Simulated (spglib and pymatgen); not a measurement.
```cif
data_Cu4Ge4Ti4
_chemical_formula_sum 'Ti4 Cu4 Ge4'
_space_group_name_H-M_alt 'Pnma'
_space_group_IT_number 62
_space_group_name_Hall '-P 2ac 2n'
_cell_length_a 6.27085
_cell_length_b 3.79390
_cell_length_c 7.25714
_cell_angle_alpha 90.000
_cell_angle_beta 90.000
_cell_angle_gamma 90.000
loop_
_atom_site_label
_atom_site_type_symbol
_atom_site_symmetry_multiplicity
_atom_site_Wyckoff_symbol
_atom_site_fract_x
_atom_site_fract_y
_atom_site_fract_z
_atom_site_occupancy
Ti1 Ti 4 c 0.02157 0.25000 0.18346 1
Cu1 Cu 4 c 0.15249 0.25000 0.56650 1
Ge1 Ge 4 c 0.23617 0.75000 0.38179 1
```

Question: Do the factor-group analysis of the Γ-point phonons.

Answer: Point group mmm, 12 atoms in the primitive cell, 36 modes. Γ = 6Ag + 3B1g + 6B2g + 3B3g + 3Au + 6B1u + 3B2u + 6B3u. Acoustic: B1u + B2u + B3u. IR active: 5B1u + 2B2u + 5B3u. Raman active: 6Ag + 3B1g + 6B2g + 3B3g. Silent: 3Au. (Labels as in phonopy's character tables, standard setting.)

Structure: Materials Project mp-1102042, relaxed with DFT. Analysis: spglib and pymatgen, 0.01 Å.
